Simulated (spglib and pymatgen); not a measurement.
A powder of Nb(FeGe)$_{6}$ is hexagonal.

Simulated powder pattern, Cu Kα, λ = 1.54184 Å (kinematic, ideal powder, no thermal factors, no anomalous dispersion; the 18 strongest lines at most, above 1 %, up to 2θ = 90°):

| 2θ (°) | I/Imax (%) |
|---|---|
| 32.99 | 9.7 |
| 35.81 | 74 |
| 39.13 | 39 |
| 41.59 | 53 |
| 42.33 | 100 |
| 44.49 | 32 |
| 47.45 | 81 |
| 49.43 | 22 |
| 49.48 | 19 |
| 54.08 | 14 |
| 58.38 | 7.3 |
| 64.35 | 13 |
| 66.57 | 16 |
| 68.83 | 22 |
| 74.20 | 12 |
| 75.89 | 33 |
| 80.44 | 32 |
| 88.88 | 7.3 |

Assign Miller indices and find the cell.

Centring P, a = 5.015 Å, b = 5.015 Å, c = 8.146 Å, α = 90.00°, β = 90.00°, γ = 120.00°. Lines: 32.99° (0003), 35.81° (1 1 -2 0), 39.13° (1 0 -1 3), 41.59° (2 0 -2 0), 42.33° (1 1 -2 2), 44.49° (0004), 47.45° (2 0 -2 2), 49.43° (1 0 -1 4), 49.48° (1 1 -2 3), 54.08° (2 0 -2 3), 58.38° (1 1 -2 4), 64.35° (3 0 -3 0), 66.57° (2 1 -3 3), 68.83° (3 0 -3 2), 74.20° (2 1 -3 4), 75.89° (2 2 -4 0), 80.44° (1 1 -2 6), 88.88° (3 1 -4 3). The structure behind the pattern has space group P6/mmm (No. 191); the lines alone need not fix it.

The structure is the DFT-relaxed one (GGA, GGA+U or r2SCAN) of Materials Project entry mp-19887. (spglib and pymatgen; tolerance 0.01 Å.)
